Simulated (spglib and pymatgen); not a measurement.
**Ti₅TlS₈: one structure**

```yaml
crystal:
  lattice:
    - [8.88875, -1.72299, 0.00000]
    - [8.88875, 1.72299, 0.00000]
    - [-2.24180, 0.00000, 8.64412]
  atoms:
    - { symbol: Ti, position: [0.79305, 0.79305, 0.14921] }
    - { symbol: Ti, position: [0.20695, 0.20695, 0.85079] }
    - { symbol: Ti, position: [0.16360, 0.16360, 0.49209] }
    - { symbol: Ti, position: [0.83640, 0.83640, 0.50791] }
    - { symbol: Ti, position: [0.50000, 0.50000, 0.50000] }
    - { symbol: Tl, position: [0.00000, 0.00000, 0.00000] }
    - { symbol: S, position: [0.92405, 0.92405, 0.33708] }
    - { symbol: S, position: [0.07595, 0.07595, 0.66292] }
    - { symbol: S, position: [0.66197, 0.66197, 0.99613] }
    - { symbol: S, position: [0.33803, 0.33803, 0.00387] }
    - { symbol: S, position: [0.58826, 0.58826, 0.32906] }
    - { symbol: S, position: [0.41174, 0.41174, 0.67094] }
    - { symbol: S, position: [0.25827, 0.25827, 0.33143] }
    - { symbol: S, position: [0.74173, 0.74173, 0.66857] }
```

Compute the reciprocal basis b1, b2, b3 (a_i·b_j = 2π δ_ij).

rows in 1/Å:
```
 0.3534  -1.8233   0.0917
 0.3534   1.8233   0.0917
 0.0000   0.0000   0.7269
```

Zone volume 0.9368 Å⁻³.

How many irreducible k-points remain of a Γ-centred 7×7×3 mesh, with time reversal?

44 of 147.

Structure: Materials Project mp-1101049, relaxed with DFT. Analysis: spglib and pymatgen, 0.01 Å.
